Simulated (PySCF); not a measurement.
Gas-phase reaction: ethylsilane + Si2H6 = SiH2 + 2 CH3SiH3

Computed with PySCF and rigid-rotor harmonic-oscillator thermochemistry at 1 bar. † marks an energy on the PBE0/def2-TZVP geometry and frequencies; other levels use their own. 6-31G* has spherical d functions here. All species are closed-shell singlets.

PBE0/def2-TZVP gives ΔH°(298 K) = 191 kJ.

What do HF/6-31G*, ωB97M-V/def2-TZVP†, r2SCAN/def2-TZVP† give?

HF/6-31G*: 156 kJ; ωB97M-V/def2-TZVP†: 168 kJ; r2SCAN/def2-TZVP†: 196 kJ. For scale, ΔH°(298 K) is 191 kJ at this level, 168 kJ at ωB97M-V/def2-TZVP†, and runs from 151 to 220 kJ over the 19 levels computed († marks an energy on the PBE0/def2-TZVP geometry).
